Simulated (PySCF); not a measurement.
Gas-phase reaction: SiH₂Cl + 4 SiF₃ = 3 SiF₄ + Cl + 2 SiH

Method: PySCF energies plus ideal-gas RRHO corrections (1 bar). † marks an energy on the PBE0/def2-TZVP geometry and frequencies; other levels use their own. CCSD(T) freezes the core. 6-31G* has spherical d functions here. Open shells (unrestricted): SiH₂Cl (multiplicity 2), SiF₃ (multiplicity 2), Cl (multiplicity 2, electronic degeneracy 6), SiH (multiplicity 2, electronic degeneracy 4); the rest are closed-shell singlets. Spin-orbit splitting is ignored; it lowers the true energy and changes the entropy of Cl, SiH. B3LYP is the form with VWN-RPA correlation. SiH₂Cl: computed as isolated molecules; such fragments, hydroxides, amides, oligomers or adducts are transient or little studied in the gas. CCSD(T) isn't extrapolated to the basis-set limit; its ΔH°(298 K) is -75.2 kJ in def2-SVP and -38.0 kJ in def2-TZVPP. The harmonic model lacks anharmonicity and excited electronic states, which grow with temperature; levels with a mode under 35 cm⁻¹ are left out. Warning, large T1 diagnostic: SiH (CCSD(T)/def2-TZVPP†).

ΔH° and ΔS° at 298 K: B3LYP/6-31G* -28 kJ, 21 J/K; CCSD(T)/def2-SVP† -75 kJ, 22 J/K; CCSD(T)/def2-TZVPP† -38 kJ, 22 J/K.

Question: With the heat capacities included, give log10 K (1 bar) at 800, 1200, 1600, 2000, 2500 K from B3LYP/6-31G*, CCSD(T)/def2-SVP†, CCSD(T)/def2-TZVPP†.

Answer: 
| T (K) | B3LYP/6-31G* | CCSD(T)/def2-SVP† | CCSD(T)/def2-TZVPP† |
|---|---|---|---|
| 800 | 3.1 | 6.3 | 3.9 |
| 1200 | 2.6 | 4.8 | 3.1 |
| 1600 | 2.4 | 4.0 | 2.8 |
| 2000 | 2.3 | 3.6 | 2.6 |
| 2500 | 2.2 | 3.3 | 2.5 |
